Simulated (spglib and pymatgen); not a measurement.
Hf2(Co7B2)3 structure problem

Space group Fm-3m (No. 225); a = 10.562 Å, b = 10.562 Å, c = 10.562 Å, α = 90.00°, β = 90.00°, γ = 90.00°

```json
[
 {"atom": "Hf", "site": "8c", "symmetry": "-43m", "x": "0.2500", "y": "0.2500", "z": "0.2500"},
 {"atom": "Co", "site": "4a", "symmetry": "m-3m", "x": "0.0000", "y": "0.0000", "z": "0.0000"},
 {"atom": "Co", "site": "32f", "symmetry": ".3m", "x": "0.3853", "y": "0.3853", "z": "0.3853"},
 {"atom": "Co", "site": "48h", "symmetry": "m.m2", "x": "0.0000", "y": "0.1687", "z": "0.1687"},
 {"atom": "B", "site": "24e", "symmetry": "4m.m", "x": "0.0000", "y": "0.0000", "z": "0.2748"}
]
```

Task: List the spots of the zero-order Laue zone for the beam along [010].

Result: one of each Friedel pair, out to 0.60 1/Å (kinematic intensities, thin crystal, no double diffraction; above 0.5 % of the strongest):

```
hkl     g (1/Å)  d (Å)  I (%)
------  -------  -----  -----
200       0.189  5.281    3.4
002       0.189  5.281    3.4
202       0.268  3.734    2.4
2 0 -2    0.268  3.734    2.4
402       0.423  2.362     44
4 0 -2    0.423  2.362     44
204       0.423  2.362     44
2 0 -4    0.423  2.362     44
404       0.536  1.867    100
4 0 -4    0.536  1.867    100
600       0.568  1.760     35
006       0.568  1.760     35
602       0.599  1.670    9.8
6 0 -2    0.599  1.670    9.8
206       0.599  1.670    9.8
2 0 -6    0.599  1.670    9.8
```

The structure is the DFT-relaxed one (GGA, GGA+U or r2SCAN) of Materials Project entry mp-1194066. By spglib and pymatgen, symprec 0.01 Å.
